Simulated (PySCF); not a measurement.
Gas-phase reaction: 2 H₃SiGeH₃ + GeF₂ ⇌ 2 SiH₃F + 3 GeH₂

Method: PySCF energies (xtb for GFN2) plus ideal-gas RRHO corrections (1 bar). † marks an energy on the PBE0/def2-TZVP geometry and frequencies; other levels use their own. MP2 freezes the core. 6-31G* has spherical d functions here. All species are closed-shell singlets. B3LYP is the form with VWN-RPA correlation. Ge: all electrons, no relativistic terms. GeH₂: computed as isolated molecules; such fragments, hydroxides, amides, oligomers or adducts are transient or little studied in the gas. MP2 isn't extrapolated to the basis-set limit; its ΔH°(298 K) is 395.4 kJ in def2-SVP and 387.8 kJ in def2-TZVPP. The harmonic model lacks anharmonicity and excited electronic states, which grow with temperature; levels with a mode under 35 cm⁻¹ are left out. Internal rotation in H₃SiGeH₃ is treated as a harmonic vibration of one conformer, which makes the entropy rough.

ΔH° and ΔS° at 298 K: B3LYP/6-31G* 331 kJ, 281 J/K; BLYP/def2-TZVP† 307 kJ, 281 J/K; GFN2-xTB 170 kJ, 258 J/K; HF/def2-TZVP† 259 kJ, 281 J/K; MP2/def2-SVP† 395 kJ, 281 J/K; PBE/def2-SVP 418 kJ, 280 J/K.

With the heat capacities included, give log10 K (1 bar) at 500, 1000, 1200, 1400, 1600 K from B3LYP/6-31G*, BLYP/def2-TZVP†, GFN2-xTB, HF/def2-TZVP†, MP2/def2-SVP†, PBE/def2-SVP.


| T (K) | B3LYP/6-31G* | BLYP/def2-TZVP† | GFN2-xTB | HF/def2-TZVP† | MP2/def2-SVP† | PBE/def2-SVP |
|---|---|---|---|---|---|---|
| 500 | -20.0 | -17.4 | -4.3 | -12.4 | -26.7 | -29.2 |
| 1000 | -3.2 | -1.9 | 4.1 | 0.6 | -6.6 | -7.8 |
| 1200 | -0.5 | 0.6 | 5.5 | 2.7 | -3.3 | -4.4 |
| 1400 | 1.4 | 2.3 | 6.4 | 4.1 | -1.0 | -1.9 |
| 1600 | 2.8 | 3.6 | 7.0 | 5.2 | 0.7 | -0.1 |
